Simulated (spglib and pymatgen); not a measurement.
**Nd₂Fe₁₅Co₂ in R-3m**

Space group R-3m, hexagonal axes (No. 166); a = 8.5585 Å, b = 8.5585 Å, c = 12.4508 Å, α = 90.00°, β = 90.00°, γ = 120.00°

| atom | site | symmetry | x | y | z |
|---|---|---|---|---|---|
| Nd | 6c | 3m | 0.0000 | 0.0000 | 0.3418 |
| Fe | 9d | .2/m | 0.5000 | 0.5000 | 0.5000 |
| Fe | 18f | .2 | 0.0000 | 0.2903 | 0.0000 |
| Fe | 18h | .m | 0.5017 | 0.0033 | 0.1572 |
| Co | 6c | 3m | 0.0000 | 0.0000 | 0.0937 |

Task: Do the factor-group analysis of the Γ-point phonons.

Result: Point group -3m, 19 atoms in the primitive cell, 57 modes. Γ = 5A1g + 3A2g + 8Eg + 3A1u + 8A2u + 11Eu. Acoustic: A2u + Eu. IR active: 7A2u + 10Eu. Raman active: 5A1g + 8Eg. Silent: 3A2g + 3A1u. (Labels as in phonopy's character tables, standard setting.)

Coordinates from mp-1190182 of the Materials Project (computed, not measured). (spglib and pymatgen; tolerance 0.01 Å.)
